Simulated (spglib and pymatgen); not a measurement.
Yb₃Ni₇B₂: one structure

Space group P6₃/mmc (No. 194); a = 5.011 Å, b = 5.011 Å, c = 14.019 Å, α = 90.00°, β = 90.00°, γ = 120.00°

```csv
atom,site,symmetry,x,y,z
Yb,4f,3m.,0.3333,0.6667,0.0344
Yb,2c,-6m2,0.3333,0.6667,0.2500
Ni,12k,.m.,0.3310,0.1655,0.1499
Ni,2a,-3m.,0.0000,0.0000,0.0000
B,2d,-6m2,0.6667,0.3333,0.2500
B,2b,-6m2,0.0000,0.0000,0.2500
```

### Question
Which lines does a powder of this crystal give with Co Kα radiation (λ = 1.79026 Å)?

### Answer
Simulated powder pattern, Co Kα, λ = 1.79026 Å (kinematic, ideal powder, no thermal factors, no anomalous dispersion; the 30 strongest lines at most, above 1 %, up to 2θ = 90°):

```csv
2θ (°),d (Å),I/Imax (%),hkl
14.67,7.009,3.2,(0002)
23.81,4.340,12,(1 0 -1 0)
24.94,4.146,21,(1 0 -1 1)
29.60,3.505,4.6,(0004)
38.33,2.727,19,(1 0 -1 4)
41.86,2.506,49,(1 1 -2 0)
44.59,2.359,20,(1 1 -2 2)
44.68,2.355,100,(1 0 -1 5)
45.05,2.336,4.8,(0006)
48.73,2.170,22,(2 0 -2 0)
49.35,2.144,64,(2 0 -2 1)
51.58,2.057,5.9,(1 0 -1 6)
52.10,2.038,81,(1 1 -2 4)
54.11,1.968,4.2,(2 0 -2 3)
58.98,1.818,2.6,(1 0 -1 7)
61.44,1.752,2.4,(0008)
63.18,1.709,2.4,(1 1 -2 6)
66.15,1.640,2.4,(2 1 -3 0)
66.66,1.629,3.4,(2 1 -3 1)
74.10,1.486,5.8,(2 1 -3 4)
74.92,1.472,5.5,(2 0 -2 7)
75.26,1.466,10.0,(1 0 -1 9)
76.45,1.447,9.2,(3 0 -3 0)
77.12,1.436,1.9,(1 1 -2 8)
78.37,1.417,4.0,(3 0 -3 2)
78.43,1.416,42,(2 1 -3 5)
79.36,1.402,5.8,(0 0 0 10)
83.64,1.342,2.6,(2 1 -3 6)
84.04,1.337,21,(3 0 -3 4)
84.29,1.334,2.1,(1 0 -1 10)
```

Structure: Materials Project mp-570788, relaxed with DFT. By spglib and pymatgen, symprec 0.01 Å.
